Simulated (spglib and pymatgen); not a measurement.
## Mg2Al5Cu6: one structure

Consider the following.

```
CELL_PARAMETERS angstrom
      8.18633     0.00000     0.00000
      0.00000     8.18633     0.00000
      0.00000     0.00000     8.18633
ATOMIC_POSITIONS crystal
  Mg 0.67921 0.00000 0.50000
  Mg 0.32079 0.00000 0.50000
  Mg 0.50000 0.67921 0.00000
  Mg 0.50000 0.32079 0.00000
  Mg 0.00000 0.50000 0.67921
  Mg 0.00000 0.50000 0.32079
  Al 0.50000 0.00000 0.83311
  Al 0.50000 0.00000 0.16689
  Al 0.83311 0.50000 0.00000
  Al 0.16689 0.50000 0.00000
  Al 0.00000 0.83311 0.50000
  Al 0.00000 0.16689 0.50000
  Al 0.21788 0.21788 0.21788
  Al 0.78212 0.78212 0.78212
  Al 0.78212 0.78212 0.21788
  Al 0.21788 0.21788 0.78212
  Al 0.21788 0.78212 0.78212
  Al 0.78212 0.21788 0.21788
  Al 0.78212 0.21788 0.78212
  Al 0.21788 0.78212 0.21788
  Al 0.50000 0.50000 0.50000
  Cu 0.50000 0.24540 0.33449
  Cu 0.50000 0.75460 0.66551
  Cu 0.50000 0.75460 0.33449
  Cu 0.50000 0.24540 0.66551
  Cu 0.33449 0.50000 0.24540
  Cu 0.66551 0.50000 0.75460
  Cu 0.33449 0.50000 0.75460
  Cu 0.66551 0.50000 0.24540
  Cu 0.24540 0.33449 0.50000
  Cu 0.75460 0.66551 0.50000
  Cu 0.75460 0.33449 0.50000
  Cu 0.24540 0.66551 0.50000
  Cu 0.77250 0.00000 0.00000
  Cu 0.22750 0.00000 0.00000
  Cu 0.00000 0.77250 0.00000
  Cu 0.00000 0.22750 0.00000
  Cu 0.00000 0.00000 0.77250
  Cu 0.00000 0.00000 0.22750
```

Q: Determine the space group and list the independent atoms.

A: Cubic, point group m-3, Pearson symbol cP39; the primitive cell holds 39 atoms. Sites, in one of the equivalent choices of origin:

Space group Pm-3 (No. 200); a = 8.186 Å, b = 8.186 Å, c = 8.186 Å, α = 90.00°, β = 90.00°, γ = 90.00°

```
atom  site  symmetry       x       y       z
----  ----  --------  ------  ------  ------
Mg      6f     mm2..  0.0000  0.5000  0.3208
Al      6g     mm2..  0.0000  0.1669  0.5000
Al      8i       .3.  0.2179  0.2179  0.2179
Al      1b      m-3.  0.5000  0.5000  0.5000
Cu     12k       m..  0.2454  0.3345  0.5000
Cu      6e     mm2..  0.0000  0.0000  0.2275
```

Structure: Materials Project mp-30178, relaxed with DFT. Worked out with spglib and pymatgen to 0.01 Å.
